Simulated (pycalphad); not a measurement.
Source of the numbers: pycalphad with the COST 507 light-alloy database (1999); pressure 1 atm. These are 1990s assessments: newer ones move some temperatures and phases. Diffusion is slow at the low end, where real alloys seldom reach equilibrium.

How does the equilibrium phase assembly of Zn-0.25Al (at.%) change on cooling from 850 K to 300 K?


| T (K) | phases above | phases below |
|---|---|---|
| 691.8 | LIQUID | HCP_ZN + LIQUID |
| 689.7 | HCP_ZN + LIQUID | HCP_ZN |
| 412.7 | HCP_ZN | FCC_A1 + HCP_ZN |
Changes were sought between steps of 10 K, so a narrower field can be missed.

FCC_A1 is fcc; HCP_ZN is hcp (Zn).
